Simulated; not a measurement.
**Input and output of a self-consistent single point for Ba₂Hg (P1, 3 atoms in the cell) (unnamed code)**

Method of the run: PBEsol, PAW files made with PBE (plane waves; the unnamed code).

Input:

Input for the unnamed code:
```yaml
# Ba2Hg
crystal:
  lattice:
    - [-2.114090, 2.114090, 7.680450]
    - [2.114090, -2.114090, 7.680450]
    - [2.114090, 2.114090, -7.680450]
  atoms:
    - { symbol: Ba, position: [0.366198, 0.372355, -0.000731] }
    - { symbol: Ba, position: [0.627322, 0.633382, -0.000233] }
    - { symbol: Hg, position: [0.006480, -0.005738, 0.000964] }
basis:
  ecutwfc: 420.0 eV
kpoints:
  mp_grid: { grid: [4, 4, 6] }
hamiltonian:
  xc: pbesol
  pseudopotentials: { paw: { folder: ./paw }, kind: paw }
scf:
  occupations: { method: fermi_dirac, width: 0.1 eV }
output:
  forces: true
  eigenvalues: true
  stress: true
```

The program printed (abridged):

```
WARN dft: RAYON_NUM_THREADS=1 ignored (pool sized by the plan → 1); use --threads N
basis.fft_grid_basis auto: the FFT boxes are laid along the combinations [[1, 0, 1], [0, 1, 1], [0, 0, 1]] of the cell's own vectors, 4.228, 4.228 and 8.242 Å …
Pseudopotentials: kind: paw
Pseudopotential: Ba, paw, valence charge 10
Pseudopotential: Hg, paw, valence charge 20
Crystal: 3 atoms, lattice volume = 137.307 Å³
Basis set: ecut = 420 eV, 2621 PW (Γ), FFT grids on a1+a3, a2+a3, a3, exchange–correlation on 60×60×120 points (8 copies of the dense FFT grid, shifted against one another)
Bands: 24, of which v1, the nominal top of the filled ones, is band 20 counted from 1 (19 counted from 0)
Symmetry: 1 space group operations
Space group: P1 (ITA 1), of the structure as read, at distance tolerance 5.2e-5 Å
k-points: 52 of 96 (time reversal used)
PAW frozen core: Ba, regenerated for the run's functional, and the local potential with it
PAW frozen core: Hg, regenerated for the run's functional, and the local potential with it
Initial density: superposition of atomic densities (chi_scale 0.1, normalization cell, long waves kept (reshape's long-wave potential 0.13 eV rms))
Initial wavefunctions: pseudopotential atomic-orbital guess
Eigensolver: davidson
Functional: x = pbesol(κ = 0.804, μ = 0.12345679012345678), c = pbesol(β = 0.046)
SCF iter   1: F=—  HF=-25405.157687 eV  |F-HF|=—  |Δ(HF+E_count)|=         —  Δρ=1.19e-1  dr2=5.85e1  ethr=3.10e-3  ⟨swp⟩=7.1  Hψ=6165  notcnv=0
all-band conjugate gradients solve this SCF's bands
preconditioner: auto → Kerker (q_TF=auto, 2.221 Å⁻¹)
SCF iter   2: F=—  HF=-25400.678532 eV  |F-HF|=—  |Δ(HF+E_count)|=    4.48e0  Δρ=6.28e-2  dr2=2.12e1  ethr=3.10e-3  ⟨swp⟩=3.0  Hψ=2963  notcnv=0
SCF iter   3: F=—  HF=-25397.655066 eV  |F-HF|=—  |Δ(HF+E_count)|=    3.02e0  Δρ=2.96e-2  dr2=3.83e0  ethr=3.10e-3  ⟨swp⟩=3.1  Hψ=2392  notcnv=0
SCF iter   4: F=—  HF=-25396.867497 eV  |F-HF|=—  |Δ(HF+E_count)|=   7.88e-1  Δρ=1.13e-2  dr2=4.28e-1  ethr=3.10e-3  ⟨swp⟩=3.1  Hψ=2372  notcnv=0
SCF iter   5: F=—  HF=-25396.749540 eV  |F-HF|=—  |Δ(HF+E_count)|=   1.18e-1  Δρ=4.46e-3  dr2=7.74e-2  ethr=1.07e-3  ⟨swp⟩=3.2  Hψ=2416  notcnv=0
SCF iter   6: F=—  HF=-25396.738476 eV  |F-HF|=—  |Δ(HF+E_count)|=   1.11e-2  Δρ=2.44e-3  dr2=1.98e-2  ethr=1.94e-4  ⟨swp⟩=1.0  Hψ=1664  notcnv=0
SCF iter   7: F=—  HF=-25396.734832 eV  |F-HF|=—  |Δ(HF+E_count)|=   3.64e-3  Δρ=7.82e-4  dr2=1.59e-3  ethr=4.95e-5  ⟨swp⟩=2.0  Hψ=1652  notcnv=0
SCF iter   8: F=—  HF=-25396.734377 eV  |F-HF|=—  |Δ(HF+E_count)|=   4.55e-4  Δρ=4.64e-5  dr2=7.44e-6  ethr=3.98e-6  ⟨swp⟩=2.0  Hψ=1678  notcnv=0
SCF iter   9: F=—  HF=-25396.734387 eV  |F-HF|=—  |Δ(HF+E_count)|=   9.52e-6  Δρ=1.35e-5  dr2=5.94e-7  ethr=1.86e-8  ⟨swp⟩=3.3  Hψ=2465  notcnv=0
SCF iter  10: F=—  HF=-25396.734387 eV  |F-HF|=—  |Δ(HF+E_count)|=   2.28e-8  Δρ=7.77e-6  dr2=1.32e-7  ethr=2.50e-10  ⟨swp⟩=9.3  Hψ=6415  notcnv=0
SCF iter  11: F=-25396.734387 eV  HF=-25396.734387 eV  |F-HF|=3.89e-10  |Δ(HF+E_count)|=   3.14e-8  Δρ=9.15e-7  dr2=2.09e-9  ethr=2.50e-10  ⟨swp⟩=4.1  Hψ=4065  notcnv=0
SCF 1 converged in 11 iterations: F = -25396.734387 eV  dr2 = 2.09e-9
SCF converged after 11 iterations
Free energy (F): -25396.734387 eV
Harris-Foulkes:  -25396.734387 eV  (|F-HF|=3.89e-10)
Internal energy: -25396.645071 eV  (E = F + TS)
E sigma→0 (E₀):  -25396.689729 eV
Entropy (-TS):   -0.089315 eV (-29.772 meV/atom)
Fermi energy:    7.948289 eV
--- Per-component energies (eV) ---
  E_band       = -656.568997
  E_kinetic    = 890.495630
  E_local      = -5104.350039  (includes V_loc(G=0)·N_el)
  E_nonlocal   = 274.040873
  E_hartree    = 2164.175762
  E_xc         = -599.311578
  E_vxc        = -501.862510  (∫ρ·V_xc dr)
  E_paw        = -20033.168657  (= ΣΔE_a)
  E_vpaw       = -543.246778  (= ΣTr[D̂ρ^β])
  E_aug_tail   = 0.000435  (compensation charges beyond the density's cutoff)
  E_ewald      = -2989.159083
  E_core_change = 0.631585  (= ΣΔE_core)
  E_smearing   = -0.089315  (= −TS)
  E_closure    = 0.000000  (closes the sum)
  Σ components = -25396.734387   (vs F -25396.734387, Δ=0.00e0)
--- Forces (eV/Å), atoms counted from 1 ---
  atom   1  Ba    -0.03114038     0.02534139     0.19165356
  atom   2  Ba    -0.02041830     0.03478214    -0.19521514
  atom   3  Hg     0.05155557    -0.06011990     0.00356139
  max |Σ_I F_I| component: 3.63e-6 eV/Å
--- Stress (GPa, compression-positive) ---
       -1.232273      -0.035815       0.044192
       -0.035815      -1.233042       0.042459
        0.044192       0.042459      -1.418210
  P = ⅓ Tr σ = -1.2945 GPa (-12.945 kbar)
  The stress holds the Pulay correction. Without it, at fixed plane waves, as pw.x and ABINIT print it: P = -1.3066 GPa
--- Band table (eV; the first three rows and the last of 52) ---
  k-point 0: bands = ["-107.3593", "-55.6269", "-55.6243", "-55.6234", "-20.7350", "-20.6957", "-6.2171", "-5.7033", "-5.7020", "-5.6964", "-5.6954", "-5.6916", "0.8238", "0.9411", "0.9993", "1.0077", "1.0083", "2.4556", "6.5288", "7.2749", [...]
  k-point 1: bands = ["-107.3593", "-55.6269", "-55.6244", "-55.6234", "-20.7195", "-20.6840", "-6.1602", "-5.8295", "-5.8004", "-5.7944", "-5.7895", "-5.6821", "0.9125", "0.9616", "0.9630", "0.9853", "0.9931", "2.8939", "7.1189", "7.2684", [...]
  k-point 2: bands = ["-107.3593", "-55.6269", "-55.6245", "-55.6235", "-20.6890", "-20.6604", "-6.0729", "-6.0206", "-5.9867", "-5.9667", "-5.9449", "-5.6848", "0.9247", "0.9400", "0.9681", "1.0355", "1.0938", "3.5862", "7.6633", "7.6803", [...]
  k-point 51: bands = ["-107.3593", "-55.6269", "-55.6243", "-55.6234", "-20.7226", "-20.7083", "-6.0685", "-5.8590", "-5.7313", "-5.7302", "-5.6678", "-5.6667", "0.8235", "0.9374", "0.9993", "1.0080", "1.0086", "2.6182", "5.7149", "8.3072", [...]
```

The run converged in 11 iterations.

The starting cell comes from a database of computed structures (which also holds hypothetical and non-ambient phases and stackings), without a prior relaxation at this level. Its atoms were displaced at random from the sites of space group no. 139. Spin-orbit coupling is off. The unnamed code's pressure includes its estimate of the finite-basis (Pulay) stress.
